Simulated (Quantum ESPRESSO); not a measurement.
# A self-consistent single point of LaSiNi4 (P1, 6 atoms in the cell) with Quantum ESPRESSO

Level of theory: LDA (PZ), GBRV 1.5 ultrasoft (LDA) pseudopotentials (plane waves; Quantum ESPRESSO).

This input was run:

```fortran
&CONTROL
    calculation = 'scf'
    prefix = 'scf'
    outdir = './out'
    pseudo_dir = './'
    tprnfor = .true.
    tstress = .true.
/
&SYSTEM
    ibrav = 0
    nat = 6
    ntyp = 3
    ecutwfc = 50
    ecutrho = 400
    occupations = 'smearing'
    smearing = 'fd'
    degauss = 0.0073499
/
&ELECTRONS
    conv_thr = 1.0d-10
/
ATOMIC_SPECIES
La   138.9055  la_lda_v1.uspp.F.UPF
Si    28.0850  si_lda_v1.uspp.F.UPF
Ni    58.6934  ni_lda_v1.4.uspp.F.UPF
ATOMIC_POSITIONS {crystal}
La    0.0059890000    0.0119520000    0.0090490000
Si    0.4893350000    0.5153100000    0.4936430000
Ni    0.3444010000    0.6533930000   -0.0010400000
Ni    0.6552830000    0.3387210000   -0.0139360000
Ni    0.5032940000    0.0000210000    0.4838090000
Ni    0.0016990000    0.4806010000    0.5284770000
K_POINTS {automatic}
4 4 5  0 0 0
CELL_PARAMETERS {bohr}
   4.9262892398    -7.7800308010     0.0000000000
   4.9262892398     7.7800308010     0.0000000000
   0.0000000000     0.0000000000     7.4635300210
```

Log, with long lists cut:

```
     G-vector sticks info
     --------------------
     sticks:   dense  smooth     PW     G-vecs:    dense   smooth      PW
     Sum        2447    1221    375                77269    27373    4589

     bravais-lattice index     =            0
     lattice parameter (alat)  =       9.2085  a.u.
     unit-cell volume          =     572.1047 (a.u.)^3
     number of atoms/cell      =            6
     number of atomic types    =            3
     number of electrons       =        87.00
     number of Kohn-Sham states=           53
     kinetic-energy cutoff     =      50.0000  Ry
     charge density cutoff     =     400.0000  Ry
     scf convergence threshold =      1.0E-10
     mixing beta               =       0.7000
     number of iterations used =            8  plain     mixing
     Exchange-correlation=  SLA  PZ   NOGX NOGC
                           (   1   1   0   0   0   0   0)

     crystal axes: (cart. coord. in units of alat)
               a(1) = (   0.534970  -0.844871   0.000000 )
               a(2) = (   0.534970   0.844871   0.000000 )
               a(3) = (   0.000000   0.000000   0.810501 )

     reciprocal axes: (cart. coord. in units 2 pi/alat)
               b(1) = (  0.934632 -0.591806  0.000000 )
               b(2) = (  0.934632  0.591806 -0.000000 )
               b(3) = ( -0.000000  0.000000  1.233805 )

     ./la_lda_v1.uspp.F.UPF
     Pseudo is Ultrasoft + core correction, Zval = 11.0
     Using radial grid of  995 points,  8 beta functions with:
     Q(r) pseudized with  8 coefficients,  rinner =    1.700   1.700   1.700
                                                       1.700   1.700   1.700
                                                       1.700

     ./si_lda_v1.uspp.F.UPF
     Pseudo is Ultrasoft + core correction, Zval =  4.0
     Using radial grid of  899 points,  6 beta functions with:
     Q(r) pseudized with  8 coefficients,  rinner =    0.900   0.900   0.900
                                                       0.900   0.900

     ./ni_lda_v1.4.uspp.F.UPF
     Pseudo is Ultrasoft + core correction, Zval = 18.0
     Using radial grid of  865 points,  6 beta functions with:
     Q(r) pseudized with 10 coefficients,  rinner =    0.980   0.980   0.980
                                                       0.980   0.980

     atomic species   valence    mass     pseudopotential
     La               11.00   138.90550     La( 1.00)
     Si                4.00    28.08500     Si( 1.00)
     Ni               18.00    58.69340     Ni( 1.00)

     No symmetry found

   Cartesian axes

     site n.     atom                  positions (alat units)
         1        La     tau(   1) = (   0.0095979   0.0050380   0.0073342  )
         2        Si     tau(   2) = (   0.5374546   0.0219455   0.4000981  )
         3        Ni     tau(   3) = (   0.5337895   0.2610585  -0.0008429  )
         4        Ni     tau(   4) = (   0.5317620  -0.2674541  -0.0112951  )
         5        Ni     tau(   5) = (   0.2692582  -0.4252009   0.3921276  )
         6        Ni     tau(   6) = (   0.2580159   0.4046105   0.4283311  )

     number of k points=    42  Fermi-Dirac smearing, width (Ry)=  0.0073
                       cart. coord. in units 2pi/alat
        k(    1) = (   0.0000000   0.0000000   0.0000000), wk =   0.0250000
        k(    2) = (   0.0000000   0.0000000   0.2467610), wk =   0.0500000
        k(    3) = (   0.0000000   0.0000000   0.4935220), wk =   0.0500000
   [... 39 lines left out ...]

     Dense  grid:    77269 G-vectors     FFT dimensions: (  60,  60,  48)

     Smooth grid:    27373 G-vectors     FFT dimensions: (  45,  45,  36)

     Initial potential from superposition of free atoms

     starting charge      78.9707, renormalised to      87.0000

     negative rho (up, down):  9.292E-02 0.000E+00

     Self-consistent Calculation

     iteration #  1     ecut=    50.00 Ry     beta= 0.70
     Davidson diagonalization with overlap
     ethr =  1.00E-02,  avg # of iterations =  6.7

     total energy              =   -1221.72315699 Ry
     estimated scf accuracy    <     345.95457531 Ry

     iteration #  2     ecut=    50.00 Ry     beta= 0.70
     Davidson diagonalization with overlap
     ethr =  1.00E-02,  avg # of iterations =  6.9

     total energy              =   -1523.29637419 Ry
     estimated scf accuracy    <     507.70978600 Ry

     iteration #  3     ecut=    50.00 Ry     beta= 0.70
     Davidson diagonalization with overlap
     ethr =  1.00E-02,  avg # of iterations =  3.2

     total energy              =   -1514.99305482 Ry
     estimated scf accuracy    <     143.08957344 Ry

   [... 25 blocks of this kind left out ...]

     iteration # 29     ecut=    50.00 Ry     beta= 0.70
     Davidson diagonalization with overlap
     ethr =  7.77E-13,  avg # of iterations =  4.2

     negative rho (up, down):  5.797E-02 0.000E+00

     total energy              =   -1484.87485695 Ry
     estimated scf accuracy    <          7.2E-10 Ry

     iteration # 30     ecut=    50.00 Ry     beta= 0.70
     Davidson diagonalization with overlap
     ethr =  7.77E-13,  avg # of iterations =  1.1

     negative rho (up, down):  5.797E-02 0.000E+00

     End of self-consistent calculation

          k = 0.0000 0.0000 0.0000 (  3443 PWs)   bands (ev):

   -86.7996 -86.7760 -86.7593 -86.7181 -47.7944 -47.7469 -47.7093 -47.6766
   -47.6017 -47.5753 -47.5591 -47.5537 -47.5371 -47.5278 -47.5051 -47.4693
   -16.2587  -0.2044  -0.1209   0.1940   5.3800  11.0147  11.1828  11.8649
    11.9564  12.0859  12.3881  12.4255  12.4642  12.9943  13.2143  13.3211
    13.3864  13.6080  14.1518  14.2250  14.3171  14.3321  14.6186  14.7312
    15.1257  15.2650  15.2907  15.3915  15.4725  16.1569  16.9448  17.7431
    18.7996  18.8464  18.8627  19.0419  19.0860

          k = 0.0000 0.0000 0.2468 (  3423 PWs)   bands (ev):

   -86.7987 -86.7765 -86.7593 -86.7185 -47.8006 -47.7475 -47.7045 -47.6649
   -47.6067 -47.5904 -47.5585 -47.5457 -47.5389 -47.5287 -47.5047 -47.4655
   -16.2443  -0.1759  -0.1042  -0.0497   5.7802  10.6785  11.2987  11.8048
    12.0331  12.2668  12.3886  12.6447  12.7946  13.0958  13.1680  13.3106
    13.4653  13.7569  14.0004  14.0896  14.2012  14.2726  14.4158  14.5139
    14.6009  14.7741  15.2826  15.3008  15.5807  16.0125  17.0455  17.6940
    18.7434  18.7516  18.8146  18.8499  18.9679

   [... 40 blocks of this kind left out ...]

     the Fermi energy is    15.5583 ev

!    total energy              =   -1484.87485695 Ry
     estimated scf accuracy    <          4.2E-11 Ry
     smearing contrib. (-TS)   =      -0.00925199 Ry
     internal energy E=F+TS    =   -1484.86560496 Ry

     The total energy is F=E-TS. E is the sum of the following terms:
     one-electron contribution =   -1037.40614832 Ry
     hartree contribution      =     569.25047938 Ry
     xc contribution           =    -193.87265983 Ry
     ewald contribution        =    -822.83727619 Ry

     convergence has been achieved in  30 iterations

     negative rho (up, down):  5.797E-02 0.000E+00

     Forces acting on atoms (cartesian axes, Ry/au):

     atom    1 type  1   force =    -0.01499359   -0.01600454   -0.00316988
     atom    2 type  2   force =     0.00133983   -0.03982085    0.00661911
     atom    3 type  3   force =     0.00767803    0.01412236    0.00122645
     atom    4 type  3   force =     0.00225889    0.01100052    0.01864311
     atom    5 type  3   force =     0.00814202    0.00738883    0.01556207
     atom    6 type  3   force =    -0.00442518    0.02331368   -0.03888086

     Total force =     0.072758     Total SCF correction =     0.000027

     negative rho (up, down):  5.797E-02 0.000E+00
          total   stress  (Ry/bohr**3)                   (kbar)     P=      -54.78
  -0.00038313  -0.00002321  -0.00000308          -56.36       -3.41       -0.45
  -0.00002321  -0.00032862   0.00000833           -3.41      -48.34        1.22
  -0.00000308   0.00000833  -0.00040544           -0.45        1.22      -59.64

   JOB DONE.
```

The run converged in 30 iterations.

The starting cell comes from a database of computed structures (which also holds hypothetical and non-ambient phases and stackings), without a prior relaxation at this level. Its atoms were displaced at random from the sites of space group no. 65. Spin polarisation is off. With a pressure of about -5 GPa the cell is away from its equilibrium volume at this level. Forces in this geometry exceed 1 eV/Å.

Cost on one core of a shared machine: roughly 20 min.
